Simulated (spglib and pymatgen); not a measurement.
Film: ScMn6(Sn2Ge)2, P6/mmm (No. 191), a = b = 5.2989 Å, c = 8.6061 Å, α = β = 90.00°, γ = 120.00°.

Substrate: Cu, Fm-3m (No. 225), a = b = c = 3.5774 Å, α = β = γ = 90.00°; face (111).

Task: Find a small coincidence cell for low-index faces of ScMn6(Sn2Ge)2 on Cu (111), and its misfit.

Result: One answer among several that fit: lattice matching after Zur and McGill, cells up to 250 Å², about 3 % in length and 1 % in angle, strain as put on the film; geometry alone, chemistry at the interface ignored.

```json
[
 {"film face": "(001)", "film meshes": "3", "substrate meshes": "13", "area (Å²)": "72.0", "side 1 (Å)": "9.12", "side 2 (Å)": "9.12", "angle (°)": "60.0", "strain 1 (%)": "-0.6", "strain 2 (%)": "-0.6"},
 {"film face": "(100)", "film meshes": "none", "substrate meshes": "–", "area (Å²)": "–", "side 1 (Å)": "–", "side 2 (Å)": "–", "angle (°)": "–", "strain 1 (%)": "–", "strain 2 (%)": "–"},
 {"film face": "(110)", "film meshes": "3", "substrate meshes": "44", "area (Å²)": "243.8", "side 1 (Å)": "8.76", "side 2 (Å)": "27.83", "angle (°)": "90.0", "strain 1 (%)": "+1.8", "strain 2 (%)": "+1.1"},
 {"film face": "(101)", "film meshes": "none", "substrate meshes": "–", "area (Å²)": "–", "side 1 (Å)": "–", "side 2 (Å)": "–", "angle (°)": "–", "strain 1 (%)": "–", "strain 2 (%)": "–"}
]
```

Cu: The structure is the DFT-relaxed one (GGA, GGA+U or r2SCAN) of Materials Project entry mp-30.

The structure is the DFT-relaxed one (GGA, GGA+U or r2SCAN) of Materials Project entry mp-1209064. Analysis: spglib and pymatgen, 0.01 Å.
